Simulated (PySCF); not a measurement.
Gas-phase reaction: 4 SiH2F2 + SF6 = 4 SiHF3 + H2S + 2 HF

Method: PySCF energies plus ideal-gas RRHO corrections (1 bar). The comparison is the NASA 1993 polynomial table, which mixes measured and estimated data. After a fit of one offset per element over all species, the range-separated, M06-2X, PBE0/def2-QZVP and CCSD(T)/def2-TZVPP enthalpies, where run, lie to one side of the table for SiH2F2 (+16 kJ/mol): a fault of the table's entry, another state or a shared error of the levels is possible; this was not checked at source. † marks an energy on the PBE0/def2-TZVP geometry and frequencies. MP2 and CCSD(T) freeze the core. All species are closed-shell singlets. MP2 isn't extrapolated to the basis-set limit; its ΔH°(298 K) is -1108.2 kJ in def2-SVP and -1058.0 kJ in def2-TZVPP. CCSD(T) isn't extrapolated to the basis-set limit; its ΔH°(298 K) is -1096.9 kJ in def2-SVP and -1053.9 kJ in def2-TZVPP. The harmonic model lacks anharmonicity and excited electronic states, which grow with temperature; levels with a mode under 35 cm⁻¹ are left out. The table's entry may be an old estimate for SiH2F2, SiHF3 (not checked at source).

```csv
level,"ΔH°(298 K), kJ",minus table,"ΔG°(2000 K), kJ"
table,-985.3,-,-1621.3
BLYP/def2-TZVP†,-1013.4,-28.1,-1650.0
CCSD(T)/def2-SVP†,-1096.9,-111.6,-1733.6
MP2/def2-TZVPP†,-1058.0,-72.7,-1694.6
PBE/def2-TZVP†,-935.8,49.5,-1572.4
PBE0/def2-SVP†,-981.8,3.5,-1618.4
r2SCAN/def2-TZVP†,-947.5,37.8,-1584.1
LDA/def2-TZVP†,-834.5,150.8,-1471.1
```
